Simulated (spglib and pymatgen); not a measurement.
Simulated powder pattern, Cu Kα, λ = 1.54184 Å (kinematic, ideal powder, no thermal factors, no anomalous dispersion; the 14 strongest lines at most, above 1 %, up to 2θ = 90°):

```
2θ (°)  I/Imax (%)
------  ----------
9.96           100
17.07           32
24.07           19
24.51           46
26.04           41
26.87           14
27.86           27
34.30           20
34.44           17
34.53           44
34.62           14
34.71           30
50.25           17
57.57           17
```

To which candidate does the pattern belong?
A) Na2AlPCO7, P2₁/m (No. 11), a = 5.1717 Å, b = 6.4036 Å, c = 8.8870 Å, α = γ = 90.00°, β = 91.78°
B) Na2ScPCO7, P2₁/m (No. 11), a = 5.1890 Å, b = 6.6715 Å, c = 9.0022 Å, α = γ = 90.00°, β = 90.03°
C) Na2FePCO7, P2₁/m (No. 11), a = 5.2641 Å, b = 6.5768 Å, c = 9.0526 Å, α = γ = 90.00°, β = 91.32°
D) Na2CuPCO7, P2₁/m (No. 11), a = 5.1791 Å, b = 6.4406 Å, c = 9.0214 Å, α = γ = 90.00°, β = 90.12°

A, Na2AlPCO7, P2₁/m (No. 11), a = 5.1717 Å, b = 6.4036 Å, c = 8.8870 Å, α = γ = 90.00°, β = 91.78°

Other candidates: Na2CuPCO7, DFT-relaxed, Materials Project mp-767534; Na2FePCO7, DFT-relaxed, Materials Project mp-1176399; Na2ScPCO7, DFT-relaxed, Materials Project mp-767518.

Coordinates from mp-768146 of the Materials Project (computed, not measured). Worked out with spglib and pymatgen to 0.01 Å.
